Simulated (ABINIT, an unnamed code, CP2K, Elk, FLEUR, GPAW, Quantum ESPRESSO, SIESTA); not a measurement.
One structure in several programs: Li₂Se (P1, 3 atoms in the cell)

Self-consistent single point.

```
Li2Se
1.0
    0.00000     3.00000     3.00000
    3.00000     0.00000     3.00000
    3.00000     3.00000     0.00000
Li Se
2 1
Cartesian
  1.48034   1.48765   1.52206
  4.49356   4.51804   4.46261
  0.02610  -0.00569   0.01533
```

Shared settings, as the unnamed code writes them: kpoints.mp_grid.grid = 5 5 5; scf.occupations.method = fermi_dirac; scf.occupations.width = 0.02 eV. Potentials and cutoffs stand in the table.

```
code                                                                                                                                 model  pressure (GPa)  largest force (eV/Å)  gap on the mesh (eV)           cutoff
----------------  ------------------------------------------------------------------------------------------------------------------------  --------------  --------------------  --------------------  ---------------
FLEUR                                                         LDA (Perdew-Zunger), all-electron FLAPW (FLEUR), scalar-relativistic valence               –                     –                 3.139  Kmax 3.8 1/bohr
SIESTA            LDA PW92, numerical atomic orbitals DZP, PseudoDojo LDA standard norm-conserving potentials (rewritten from UPF to PSML)           -1.85                 0.170                 3.235      grid 400 Ry
Elk                                  LDA (PW92), all-electron FP-LAPW, Elk's shipped species files, APW+lo basis with extra local orbitals               –                     –                 3.026       rgkmax 7.5
ABINIT                                                     LDA (PW92), norm-conserving pseudopotentials (PseudoDojo nc-sr-04 LDA standard)           -2.46                 0.149                 3.013            86 Ry
GPAW                                                                         LDA (Perdew-Wang 92), GPAW PAW datasets LDA (gpaw-data 1.0.1)           -2.00                 0.154                 3.006           550 eV
CP2K                                                  LDA (Pade form), GPW, DZVP-MOLOPT-SR-GTH basis, GTH-PADE potentials (GTH_POTENTIALS)           -2.18                 0.159                 3.160      grid 400 Ry
unnamed                                                                                        LDA (PW92), default PAW files made with PBE           -2.48                 0.149                 3.011          default
Quantum ESPRESSO                                                                       LDA (PZ), GBRV 1.5 ultrasoft (LDA) pseudopotentials           -2.44                 0.150                 3.004            40 Ry
```

Size of the force on each atom (eV/Å): Sizes of forces hide their directions.

```json
[
 {"code": "SIESTA", "Li1": "0.111", "Li2": "0.169", "Se3": "0.170"},
 {"code": "ABINIT", "Li1": "0.094", "Li2": "0.146", "Se3": "0.149"},
 {"code": "GPAW", "Li1": "0.097", "Li2": "0.150", "Se3": "0.154"},
 {"code": "CP2K", "Li1": "0.105", "Li2": "0.159", "Se3": "0.151"},
 {"code": "unnamed code", "Li1": "0.094", "Li2": "0.145", "Se3": "0.149"},
 {"code": "Quantum ESPRESSO", "Li1": "0.094", "Li2": "0.146", "Se3": "0.150"}
]
```

A dash marks a value that a program does not give, or that is left out as unsure.

Gaps are read on the mesh.

The spread over the programs that give each value: pressure within 0.63 GPa; largest force within 0.021 eV/Å; gap on the mesh within 0.231 eV.

SIESTA and CP2K use small atom-centred bases, whose incompleteness enters pressures, forces and empty levels differently from a plane-wave cutoff. FLEUR and Elk treat all electrons, but the usual bases taken here (sphere radii, linearisation, local orbitals, empty states) were not tested for convergence, so the values are no reference for the others. The unnamed code's pressure is given at a fixed set of plane waves, as the other plane-wave codes print theirs. The same LDA comes in different parametrisations, which differ slightly. In the gap, FLEUR (by 0.130), SIESTA (by 0.227) and CP2K (by 0.151) lie more than 0.12 eV from the median of the plane-wave programs.

The starting cell has typed, rounded lattice constants, without a prior relaxation at this level. Its atoms were displaced at random from the sites of space group no. 225.

Keys are those of the unnamed code.
